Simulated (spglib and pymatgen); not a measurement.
Cs$_{2}$S structure problem

Space group P6₃/mmc (No. 194); a = b = 5.8472 Å, c = 8.2235 Å, α = β = 90.00°, γ = 120.00°

| atom | site | symmetry | x | y | z |
|---|---|---|---|---|---|
| Cs | 2a | -3m. | 0.0000 | 0.0000 | 0.0000 |
| Cs | 2d | -6m2 | 0.6667 | 0.3333 | 0.2500 |
| S | 2c | -6m2 | 0.3333 | 0.6667 | 0.2500 |

Q: Treat the ions as point charges Cs +1, S -2: what are the Madelung potentials and the lattice sum per formula unit?

A: Ewald energy -19.87 eV per Cs2S (-1918 kJ/mol). Potentials: Cs (2a) -6.04 V, Cs (2d) -7.38 V, S (2c) 13.16 V (zero of potential: the cell average). This is the point-charge term alone, without repulsion, polarisation or covalency.

Coordinates from mp-1077814 of the Materials Project (computed, not measured). (spglib and pymatgen; tolerance 0.01 Å.)
